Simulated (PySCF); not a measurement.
BHN, SMILES [B]=N (connectivity only; charge and spin as stated), charge +1, multiplicity 1.

Geometry optimised at PBE-D3(BJ)/def2-TZVPD. The multiplicity is an assumed one; other spin states were not compared. The isomer is the one that the SMILES or the coordinates give; other isomers of the formula were not compared.

These are PBE-D3(BJ)/def2-TZVPD (PySCF) values and carry that method's errors.

Harmonic, unscaled wavenumbers; measured fundamentals usually lie a few per cent lower.

Modes within 1.5 cm⁻¹ of each other (mostly degenerate sets) share a row, with their intensities summed.

```json
[
 {"mode": "1–2", "ν (cm⁻¹)": "251", "IR (km/mol)": "30.3", "moving atoms (share of kinetic energy)": "H 76 %, N 19 %"},
 {"mode": "3", "ν (cm⁻¹)": "2014", "IR (km/mol)": "2.3", "moving atoms (share of kinetic energy)": "B 57 %, N 35 %"},
 {"mode": "4", "ν (cm⁻¹)": "3568", "IR (km/mol)": "472.2", "moving atoms (share of kinetic energy)": "H 89 %, N 10 %"}
]
```
